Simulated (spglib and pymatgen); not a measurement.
Simulated powder pattern, Cu Kα1, λ = 1.54056 Å (kinematic, ideal powder, no thermal factors, no anomalous dispersion; the 14 strongest lines at most, above 1 %, up to 2θ = 90°):

```
2θ (°)  I/Imax (%)
------  ----------
22.96           71
26.18          100
27.16           65
28.13           42
33.87           30
35.30           43
36.61           82
39.51           29
42.36           38
43.01           24
47.56           27
48.01           36
53.87           21
55.09           27
```

Q: To which candidate does the pattern belong?
(A) Tl2SnS3, C2/m (No. 12), a = 23.6242 Å, b = 3.9153 Å, c = 7.5282 Å, α = γ = 90.00°, β = 93.42°
(B) Tl2Sn2S3, C2/c (No. 15), a = 14.4157 Å, b = 8.1223 Å, c = 7.1121 Å, α = γ = 90.00°, β = 106.22°
(C) DyAgSn, P6₃mc (No. 186), a = b = 4.6948 Å, c = 7.4114 Å, α = β = 90.00°, γ = 120.00°
(D) Dy2SnS5, Pbam (No. 55), a = 7.7402 Å, b = 11.3580 Å, c = 3.8208 Å, α = β = γ = 90.00°

A: D, Dy2SnS5, Pbam (No. 55), a = 7.7402 Å, b = 11.3580 Å, c = 3.8208 Å, α = β = γ = 90.00°

Other candidates: Tl2SnS3, DFT-relaxed, Materials Project mp-542623; DyAgSn, DFT-relaxed, Materials Project mp-21198; Tl2Sn2S3, DFT-relaxed, Materials Project mp-28011.

Coordinates from mp-1189757 of the Materials Project (computed, not measured). Analysis: spglib and pymatgen, 0.01 Å.
